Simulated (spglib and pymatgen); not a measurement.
Film: Lu2(NiB2)3, Cmmm (No. 65), a = 7.5945 Å, b = 8.5384 Å, c = 3.4057 Å, α = β = γ = 90.00°.

Substrate: Ge, Fd-3m, origin choice 1 (No. 227), a = b = c = 5.6749 Å, α = β = γ = 90.00°; face (111).

Task: Find a small coincidence cell for low-index faces of Lu2(NiB2)3 on Ge (111), and its misfit.

Result: Several could match; the one computed here: lattice matching after Zur and McGill, cells up to 250 Å², about 3 % in length and 1 % in angle, strain as put on the film; geometry alone, chemistry at the interface ignored.

| film face | film meshes | substrate meshes | area (Å²) | side 1 (Å) | side 2 (Å) | angle (°) | strain 1 (%) | strain 2 (%) |
|---|---|---|---|---|---|---|---|---|
| (100) | 6 | 13 | 181.3 | 6.95 | 26.31 | 82.4 | +2.0 | +1.8 |
| (010) | 8 | 15 | 209.2 | 6.95 | 30.30 | 83.4 | +2.0 | -0.9 |
| (001) | none | – | – | – | – | – | – | – |
| (110) | 10 | 14 | 195.2 | 6.95 | 28.09 | 90.0 | +2.0 | -1.7 |

Ge: Structure: Materials Project mp-32, relaxed with DFT.

The structure is the DFT-relaxed one (GGA, GGA+U or r2SCAN) of Materials Project entry mp-8771. By spglib and pymatgen, symprec 0.01 Å.
